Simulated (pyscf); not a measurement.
`[SnH3][SnH3]` + `[BrH]` → `[Br][SnH2][SnH3]` + `[H][H]` (four-centre exchange; singlet surface; H–Sn, Br–H broken, Br–Sn, H–H formed). Single points on ωB97X-D3(BJ)/def2-SVP structures (PySCF, gas phase). Energies in eV from the separated reactants.

```tsv
level	barrier	reaction energy
ωB97X-D3(BJ)/def2-TZVP	1.09	-1.11
PBE/def2-TZVP	0.90	-0.87
r²SCAN/def2-TZVP	0.95	-0.94
B3LYP-D3(BJ)/def2-TZVP	1.02	-0.95
M06-2X/def2-TZVP	0.95	-1.12
ωB97M-D3(BJ)/def2-TZVP	1.24	-0.85
```

The functionals in the table span 0.34 eV in this barrier, from PBE to ωB97M-D3(BJ)/def2-TZVP. One saddle was located; it need not be the lowest between these sides. Elements up to Kr have no core potential and no relativistic terms here. Elements past Kr carry the def2 core potentials, without spin-orbit coupling.
